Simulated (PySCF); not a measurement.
Input for PySCF: R-BP86/6-31G* on C2H2 (SMILES [C]=C).

```python
from pyscf import gto, scf, dft, mp
from pyscf.data.elements import chemcore

mol = gto.M(
    atom='''
    C     1.24150425   -0.06747769   -0.03193757
    C    -0.04700497    0.00259315    0.00120909
    H    -0.64807747   -0.90347244    0.01354716
    H    -0.54642180    0.96835698    0.01718133
    ''',
    basis='6-31g*',
    cart=True,
    charge=0, spin=0, verbose=3, max_memory=1800)
mf = dft.RKS(mol, xc='b88,p86')
mf.conv_tol = 1e-8
mf.max_cycle = 100
mf.kernel()
if not mf.converged:
    mf = mf.newton().run(mf.mo_coeff, mf.mo_occ)
```

Output:

```
converged SCF energy = -77.2504919142663
```

The calculation finished and met its thresholds.

Cost: about 0.6 core-seconds (a rough figure).
